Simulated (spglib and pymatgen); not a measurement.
## CsTmO2 in P6₃/mmc

Space group P6₃/mmc (No. 194); a = 3.472 Å, b = 3.472 Å, c = 13.612 Å, α = 90.00°, β = 90.00°, γ = 120.00°

```csv
atom,site,symmetry,x,y,z
Cs,2d,-6m2,0.6667,0.3333,0.2500
Tm,2a,-3m.,0.0000,0.0000,0.0000
O,4f,3m.,0.3333,0.6667,0.0809
```

All Tm atoms are moved by 0.15 Å along [111], the rest is kept.

### Question
Give the symmetry of the changed crystal and its independent sites.

### Answer
Monoclinic, point group m (order 2, from 24), Pearson symbol mS16. (No energy is implied.) Sites in one of the equivalent settings:

Space group Cc (No. 9); a = 3.472 Å, b = 6.014 Å, c = 13.612 Å, α = β = γ = 90.00°

```
atom  site  symmetry       x       y       z
----  ----  --------  ------  ------  ------
Cs      4a         1  0.0000  0.3333  0.2500
Tm      4a         1  0.0107  0.0000  0.0107
O       4a         1  0.0000  0.6667  0.4191
O       4a         1  0.0000  0.6667  0.0809
```

The structure is the DFT-relaxed one (GGA, GGA+U or r2SCAN) of Materials Project entry mp-753799. Worked out with spglib and pymatgen to 0.01 Å.
